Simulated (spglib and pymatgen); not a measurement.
This cell was written in a non-standard basis with a shifted origin.

```yaml
crystal:
  lattice:
    - [-1.92358, 3.33174, 0.00000]
    - [-1.92358, 3.33174, 6.82099]
    - [1.92358, 3.33174, 0.00000]
  atoms:
    - { symbol: O, position: [0.11410, 0.19967, 0.82469] }
    - { symbol: O, position: [0.69805, 0.94905, 0.15802] }
    - { symbol: Se, position: [0.40607, 0.57436, 0.49136] }
    - { symbol: Tb, position: [0.36365, 0.28345, 0.15802] }
    - { symbol: Tb, position: [0.44850, 0.86527, 0.82469] }
```

### Question
Determine the space group and list the independent atoms.

### Answer
Trigonal, point group -3m, Pearson symbol hP5; the primitive cell holds 5 atoms. Sites, in one of the equivalent choices of origin:

Space group P-3m1 (No. 164); a = b = 3.8472 Å, c = 6.8210 Å, α = β = 90.00°, γ = 120.00°

```json
[
 {"atom": "Tb", "site": "2d", "symmetry": "3m.", "x": "0.3333", "y": "0.6667", "z": "0.2909"},
 {"atom": "Se", "site": "1a", "symmetry": "-3m.", "x": "0.0000", "y": "0.0000", "z": "0.0000"},
 {"atom": "O", "site": "2d", "symmetry": "3m.", "x": "0.6667", "y": "0.3333", "z": "0.3747"}
]
```

The structure is the DFT-relaxed one (GGA, GGA+U or r2SCAN) of Materials Project entry mp-755340. By spglib and pymatgen, symprec 0.01 Å.
